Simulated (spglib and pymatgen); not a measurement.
**Nd2Te2W2O13 in P-1**

Space group P-1 (No. 2); a = 6.7312 Å, b = 6.9930 Å, c = 11.7732 Å, α = 90.58°, β = 98.38°, γ = 93.55°

```tsv
atom	site	symmetry	x	y	z
Nd	2i	1	0.2307	0.1293	0.1183
Nd	2i	1	0.6323	0.3718	0.3676
Te	2i	1	0.7514	0.3872	0.0508
Te	2i	1	0.1703	0.1790	0.4413
W	2i	1	0.1103	0.6231	0.2975
W	2i	1	0.2465	0.1188	0.8133
O	2i	1	0.5768	0.3204	0.1576
O	2i	1	0.1791	0.7505	0.4351
O	2i	1	0.0761	0.8321	0.1962
O	2i	1	0.7972	0.0467	0.3103
O	2i	1	0.8437	0.0476	0.0697
O	2i	1	0.0115	0.4140	0.1459
O	2i	1	0.0093	0.3874	0.3774
O	2i	1	0.7282	0.6685	0.0483
O	2i	1	0.2022	0.3480	0.7194
O	2i	1	0.3815	0.3461	0.5132
O	2i	1	0.5141	0.1005	0.8541
O	2i	1	0.3497	0.5416	0.2768
O	2i	1	0.3220	0.1456	0.3201
```

**Question.** Generate every atomic position in the conventional cell.

**Answer.** 38 atoms, in fractional coordinates:

```tsv
atom	x	y	z
Nd	0.2307	0.1293	0.1183
Nd	0.7693	0.8707	0.8817
Nd	0.3677	0.6282	0.6324
Nd	0.6323	0.3718	0.3676
Te	0.2486	0.6128	0.9492
Te	0.7514	0.3872	0.0508
Te	0.1703	0.1790	0.4413
Te	0.8297	0.8210	0.5587
W	0.1103	0.6231	0.2975
W	0.8897	0.3769	0.7025
W	0.2465	0.1188	0.8133
W	0.7535	0.8812	0.1867
O	0.4232	0.6796	0.8424
O	0.5768	0.3204	0.1576
O	0.1791	0.7505	0.4351
O	0.8209	0.2495	0.5649
O	0.0761	0.8321	0.1962
O	0.9239	0.1679	0.8038
O	0.2028	0.9533	0.6897
O	0.7972	0.0467	0.3103
O	0.1563	0.9524	0.9303
O	0.8437	0.0476	0.0697
O	0.0115	0.4140	0.1459
O	0.9885	0.5860	0.8541
O	0.0093	0.3874	0.3774
O	0.9907	0.6126	0.6226
O	0.2718	0.3315	0.9517
O	0.7282	0.6685	0.0483
O	0.2022	0.3480	0.7194
O	0.7978	0.6520	0.2806
O	0.3815	0.3461	0.5132
O	0.6185	0.6539	0.4868
O	0.4859	0.8995	0.1459
O	0.5141	0.1005	0.8541
O	0.3497	0.5417	0.2768
O	0.6503	0.4583	0.7232
O	0.3220	0.1456	0.3201
O	0.6780	0.8544	0.6799
```

The structure is the DFT-relaxed one (GGA, GGA+U or r2SCAN) of Materials Project entry mp-554313. Worked out with spglib and pymatgen to 0.01 Å.
